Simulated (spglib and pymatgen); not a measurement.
## NdAlRh in Pnma

Space group Pnma (No. 62); a = 7.0175 Å, b = 4.2634 Å, c = 8.1233 Å, α = 90.00°, β = 90.00°, γ = 90.00°

```json
[
 {"atom": "Nd", "site": "4c", "symmetry": ".m.", "x": "0.0375", "y": "0.2500", "z": "0.6811"},
 {"atom": "Al", "site": "4c", "symmetry": ".m.", "x": "0.1327", "y": "0.2500", "z": "0.0594"},
 {"atom": "Rh", "site": "4c", "symmetry": ".m.", "x": "0.2718", "y": "0.2500", "z": "0.3838"}
]
```

In the conventional cell, repeated periodically, the Rh atom at (0.2718, 0.2500, 0.3838) of the first cell is removed; no atom relaxes.

Give the symmetry of the changed crystal and its independent sites.

Monoclinic, point group m (order 2, from 8), Pearson symbol mP11. Geometry alone; nothing is said of energy. Sites in one of the equivalent settings:

Space group Pm (No. 6); a = 7.018 Å, b = 4.263 Å, c = 8.123 Å, α = β = γ = 90.00°

```tsv
atom	site	symmetry	x	y	z
Nd	1a	m	0.5375	0.0000	0.8189
Nd	1b	m	0.4625	0.5000	0.1811
Nd	1b	m	0.9625	0.5000	0.3189
Nd	1a	m	0.0375	0.0000	0.6811
Al	1a	m	0.6327	0.0000	0.4406
Al	1b	m	0.3673	0.5000	0.5594
Al	1b	m	0.8673	0.5000	0.9406
Al	1a	m	0.1327	0.0000	0.0594
Rh	1a	m	0.7718	0.0000	0.1162
Rh	1b	m	0.2282	0.5000	0.8838
Rh	1b	m	0.7282	0.5000	0.6162
```

The structure is the DFT-relaxed one (GGA, GGA+U or r2SCAN) of Materials Project entry mp-1209843. (spglib and pymatgen; tolerance 0.01 Å.)
